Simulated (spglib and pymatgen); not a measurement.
```
SiO2
1.0
    5.06052     0.00000     0.00000
   -2.53026     4.38254     0.00000
    0.00000     0.00000     5.54135
Si O
3 6
Direct
  0.00000   0.50000   0.33333
  0.50000   0.00000   0.00000
  0.50000   0.50000   0.66667
  0.58279   0.79140   0.83333
  0.79139   0.58279   0.50000
  0.20860   0.79139   0.16667
  0.41721   0.20860   0.83333
  0.20861   0.41721   0.50000
  0.79140   0.20861   0.16667
```

### Question
Compute the reciprocal basis b1, b2, b3 (a_i·b_j = 2π δ_ij).

### Answer
rows in 1/Å:
```
1.2416  0.7168  0.0000
0.0000  1.4337  0.0000
0.0000  0.0000  1.1339
```

Zone volume 2.018 Å⁻³.

### Question
How many irreducible k-points remain of a Γ-centred 8×8×6 mesh, with time reversal?

### Answer
40 of 384.

### Question
Give a standard band path and its points in this reciprocal basis.

### Answer
One answer among several that fit: the path of Hinuma et al. (seekpath, lattice type hP2): Γ–M, M–K, K–Γ, Γ–A, A–L, L–H, H–A, L–M, H–K.

```tsv
point	k1	k2	k3
Γ	0.0000	0.0000	0.0000
M	0.5000	0.0000	0.0000
K	0.3333	0.3333	0.0000
A	0.0000	0.0000	0.5000
L	0.5000	0.0000	0.5000
H	0.3333	0.3333	0.5000
```

Structure: Materials Project mp-10851, relaxed with DFT. Analysis: spglib and pymatgen, 0.01 Å.
